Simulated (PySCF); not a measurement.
C2H3BO3, SMILES O=C1COB1O. The structure is a stationary point at PBE0-D3(BJ)/def2-SVP. The structure was generated by enumeration, and PubChem lists no compound with its InChIKey, so it may never have been made. One conformer was computed; it need not be the lowest.

The numbers are results of PBE0-D3(BJ)/def2-SVP (PySCF), not measurements.

Harmonic wavenumbers (cm⁻¹): 164, 258, 297, 501, 509, 623, 658, 711, 938, 949, 989, 1047, 1164, 1209, 1318, 1453, 1578, 1939, 3069, 3143, 3931. Rotational constants (GHz): 5.974, 3.483, 2.232; symmetry number 1.

Task: Work out the zero-point energy and the ideal-gas rigid-rotor harmonic-oscillator thermochemistry at 298.15 K and 1 atm.

Result: ZPE = ½ Σ hcν = ½ × 26446 cm⁻¹ = 158.18 kJ/mol. H − E(el) = 174.83 kJ/mol. Entropy in J/(mol K): translation 164.28, rotation 110.21, vibration 35.65, total 310.13. G − E(el) = 82.37 kJ/mol. Cp = 86.94 J/(mol K).
